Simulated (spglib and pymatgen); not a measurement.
Space group Pnma (No. 62); a = 11.5727 Å, b = 7.9960 Å, c = 7.3680 Å, α = 90.00°, β = 90.00°, γ = 90.00°

| atom | site | symmetry | x | y | z |
|---|---|---|---|---|---|
| Nd | 8d | 1 | 0.1752 | 0.0008 | 0.9604 |
| Hf | 4c | .m. | 0.0072 | 0.7500 | 0.4276 |
| S | 8d | 1 | 0.0826 | 0.0344 | 0.3330 |
| S | 4c | .m. | 0.3156 | 0.2500 | 0.1526 |
| S | 4c | .m. | 0.0049 | 0.7500 | 0.0584 |
| S | 4c | .m. | 0.2055 | 0.2500 | 0.6733 |

**Question.** Expand the sites to the full conventional cell.

**Answer.** 32 atoms, in fractional coordinates:

| atom | x | y | z |
|---|---|---|---|
| Nd | 0.1752 | 0.0008 | 0.9604 |
| Nd | 0.1752 | 0.4992 | 0.9604 |
| Nd | 0.3248 | 0.5008 | 0.4604 |
| Nd | 0.3248 | 0.9992 | 0.4604 |
| Nd | 0.6752 | 0.0008 | 0.5396 |
| Nd | 0.6752 | 0.4992 | 0.5396 |
| Nd | 0.8248 | 0.5008 | 0.0396 |
| Nd | 0.8248 | 0.9992 | 0.0396 |
| Hf | 0.0072 | 0.7500 | 0.4276 |
| Hf | 0.4928 | 0.2500 | 0.9276 |
| Hf | 0.5072 | 0.7500 | 0.0724 |
| Hf | 0.9928 | 0.2500 | 0.5724 |
| S | 0.0826 | 0.0344 | 0.3330 |
| S | 0.0826 | 0.4656 | 0.3330 |
| S | 0.4174 | 0.5344 | 0.8330 |
| S | 0.4174 | 0.9656 | 0.8330 |
| S | 0.5826 | 0.0344 | 0.1670 |
| S | 0.5826 | 0.4656 | 0.1670 |
| S | 0.9174 | 0.5344 | 0.6670 |
| S | 0.9174 | 0.9656 | 0.6670 |
| S | 0.1844 | 0.7500 | 0.6526 |
| S | 0.3156 | 0.2500 | 0.1526 |
| S | 0.6844 | 0.7500 | 0.8474 |
| S | 0.8156 | 0.2500 | 0.3474 |
| S | 0.0049 | 0.7500 | 0.0584 |
| S | 0.4951 | 0.2500 | 0.5584 |
| S | 0.5049 | 0.7500 | 0.4416 |
| S | 0.9951 | 0.2500 | 0.9416 |
| S | 0.2055 | 0.2500 | 0.6733 |
| S | 0.2945 | 0.7500 | 0.1733 |
| S | 0.7055 | 0.2500 | 0.8267 |
| S | 0.7945 | 0.7500 | 0.3267 |

Coordinates from mp-1196123 of the Materials Project (computed, not measured). Worked out with spglib and pymatgen to 0.01 Å.
